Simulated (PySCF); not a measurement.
The bridging unit E of a thiophene-heterole dimer is swapped. All species are isolated molecules in the gas phase. One relaxed conformer stands for each flexible species; it need not be the lowest. Strings in code marks are SMILES.

The vertical ionisation energy (Delta-SCF) from two functionals at the same geometries (PBE0-D3(BJ)/def2-SVP), both in PySCF: PBE-D3(BJ)/def2-TZVP and ωB97X-D3(BJ)/def2-TZVP. Delta-SCF ions had no search for a lower state. 

```json
[
 {"species": "E = [BH] (`s1c(ccc1)C1BC=CC=1` (C–C–C–S torsion 0°))", "PBE-D3(BJ)/def2-TZVP (eV)": "7.31", "ωB97X-D3(BJ)/def2-TZVP (eV)": "7.52"},
 {"species": "E = [AlH] (`C1=[CH][AlH][C](c2cccs2)=C1` (Al–C–C–S torsion 180°))", "PBE-D3(BJ)/def2-TZVP (eV)": "7.24", "ωB97X-D3(BJ)/def2-TZVP (eV)": "7.46"},
 {"species": "E = C(=C) (`C1(=C)C(c2cccs2)=CC=C1` (C–C–C–S torsion 143°))", "PBE-D3(BJ)/def2-TZVP (eV)": "7.23", "ωB97X-D3(BJ)/def2-TZVP (eV)": "7.55"},
 {"species": "E = C(C)(C) (`CC1(C)C=CC=C1c1cccs1` (C–C–C–S torsion 179°))", "PBE-D3(BJ)/def2-TZVP (eV)": "7.02", "ωB97X-D3(BJ)/def2-TZVP (eV)": "7.26"}
]
```

Over these rows, drawn at random from the members with no instability flagged (it was tested for open shells, ions and some series alone), PBE minus ωB97X-D3(BJ): mean -0.24 eV, from -0.32 eV to -0.21 eV.
